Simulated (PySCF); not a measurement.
Gas-phase reaction: 2 GaH + F + FO ⇌ 2 GaF + H2O

Method: PySCF energies (xtb for GFN2) plus ideal-gas RRHO corrections (1 bar). † marks an energy on the PBE0/def2-TZVP geometry and frequencies; other levels use their own. MP2 freezes the core. 6-31G* has spherical d functions here. Open shells (unrestricted): F (multiplicity 2, electronic degeneracy 6), FO (multiplicity 2, electronic degeneracy 4); the rest are closed-shell singlets. GFN2 has no spin-polarisation term. Spin-orbit splitting is ignored; it lowers the true energy and changes the entropy of F, FO. B3LYP is the form with VWN-RPA correlation. Ga: all electrons, no relativistic terms. GaH: computed as isolated molecules; such fragments, hydroxides, amides, oligomers or adducts are transient or little studied in the gas. MP2 isn't extrapolated to the basis-set limit; its ΔH°(298 K) is -1331.5 kJ in def2-SVP and -1394.2 kJ in def2-TZVPP. The harmonic model lacks anharmonicity and excited electronic states, which grow with temperature; levels with a mode under 35 cm⁻¹ are left out.

```csv
level,"ΔE electronic, kJ","ΔH°(298 K), kJ","ΔS°(298 K), J/K","ΔG°(1000 K), kJ"
B3LYP/6-31G*,-1254,-1221,-133,-1082
GFN2-xTB,-1546,-1510,-133,-1371
MP2/def2-TZVPP†,-1428,-1394,-132,-1257
PBE/def2-TZVP†,-1320,-1287,-132,-1150
PBE0/def2-QZVP†,-1323,-1290,-132,-1152
PBE0/def2-TZVP,-1304,-1270,-132,-1133
r2SCAN/def2-TZVP†,-1321,-1287,-132,-1150
```
ΔH° is lowest at GFN2-xTB and highest at B3LYP/6-31G*. No reference value is set beside these.
